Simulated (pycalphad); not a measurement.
Source of the numbers: pycalphad with the COST 507 light-alloy database (1999); pressure 1 atm. These are 1990s assessments: newer ones move some temperatures and phases. Amounts are mole fractions of atoms. Kinetics are ignored, which matters at the lower temperatures.

Give the equilibrium state of Cu-6.4Mg (at.%) at 350 K.


```
T = 350.00 K, P = 101325 Pa, N = 1 mol of atoms
G = -13883 J/mol, H = -783 J/mol, S = 37.43 J/(mol K)  (SER reference)
chemical potentials (J/mol): Cu -11719, Mg -45532
phase             fraction      x(Cu)      x(Mg)
FCC_A1              0.8168     0.9963     0.0037
LAVES_C15           0.1832     0.6669     0.3331
```

Give the equilibrium state of Cu-6.4Mg (at.%) at 1225 K.

liquid, fraction 0.642, with 9.2 Mg at.%; fcc, fraction 0.358, with 1.4 Mg at.%.

Database names, with the compositions (at.%) that they take in these runs: LAVES_C15: Cu 67 Mg 32. FCC_A1 is fcc.
